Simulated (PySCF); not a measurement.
Gas-phase reaction: 2 In(CH₃)₃ = 2 InCH₃ + 4 H + C₄H₈ (isobutene)

Energies from PySCF, thermal terms from the rigid-rotor harmonic-oscillator model, ideal gas at 1 bar. † marks an energy on the PBE0/def2-TZVP geometry and frequencies; other levels use their own. MP2 and CCSD(T) freeze the core. Open shells (unrestricted): H (multiplicity 2); the rest are closed-shell singlets. In: scalar-relativistic def2 core potential, no spin-orbit coupling. InCH₃: computed as isolated molecules; such fragments, hydroxides, amides, oligomers or adducts are transient or little studied in the gas. MP2 isn't extrapolated to the basis-set limit. CCSD(T) isn't extrapolated to the basis-set limit.

| level | ΔH°(298 K), kJ |
|---|---|
| CCSD(T)/def2-SVP† | 933 |
| HF/def2-TZVP† | … |
| MP2/def2-SVP† | 930 |
| PBE/def2-SVP | 929 |
| r2SCAN/def2-TZVP† | … |
| LDA/def2-TZVP† | … |
| ωB97M-V/def2-TZVP† | 1025 |
| ωB97X-V/def2-TZVP† | … |

### Question
Some entries are withheld; supply them.

### Answer

- HF/def2-TZVP†, ΔH°(298 K), kJ: 748
- r2SCAN/def2-TZVP†, ΔH°(298 K), kJ: 1013
- LDA/def2-TZVP†, ΔH°(298 K), kJ: 1109
- ωB97X-V/def2-TZVP†, ΔH°(298 K), kJ: 1035
